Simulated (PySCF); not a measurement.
Gas-phase reaction: GeH₂Cl₂ + 2 H ⇌ GeH₄ + Cl₂

Computed with PySCF and rigid-rotor harmonic-oscillator thermochemistry at 1 bar. † marks an energy on the PBE0/def2-TZVP geometry and frequencies; other levels use their own. CCSD(T) freezes the core. 6-31G* has spherical d functions here. Open shells (unrestricted): H (multiplicity 2); the rest are closed-shell singlets. Ge: all electrons, no relativistic terms. CCSD(T) isn't extrapolated to the basis-set limit; its ΔH°(298 K) is -112.7 kJ in def2-SVP and -131.8 kJ in def2-TZVPP. The harmonic model lacks anharmonicity and excited electronic states, which grow with temperature; levels with a mode under 35 cm⁻¹ are left out.

```
level                ΔE electronic, kJ  ΔH°(298 K), kJ  ΔS°(298 K), J/K  ΔG°(800 K), kJ
-------------------  -----------------  --------------  ---------------  --------------
BLYP/def2-TZVP†                   -187            -162              -90             -82
CCSD(T)/def2-TZVPP†               -157            -132              -90             -52
HF/6-31G*                          -31              -5              -89              75
HF/def2-TZVP†                      -42             -16              -90              64
M06-2X/def2-TZVP†                 -133            -108              -90             -28
PBE/def2-SVP                      -144            -120              -90             -41
PBE0/def2-TZVP                    -148            -123              -90             -43
```
ΔH° is lowest at BLYP/def2-TZVP† and highest at HF/6-31G*. No reference value is set beside these.
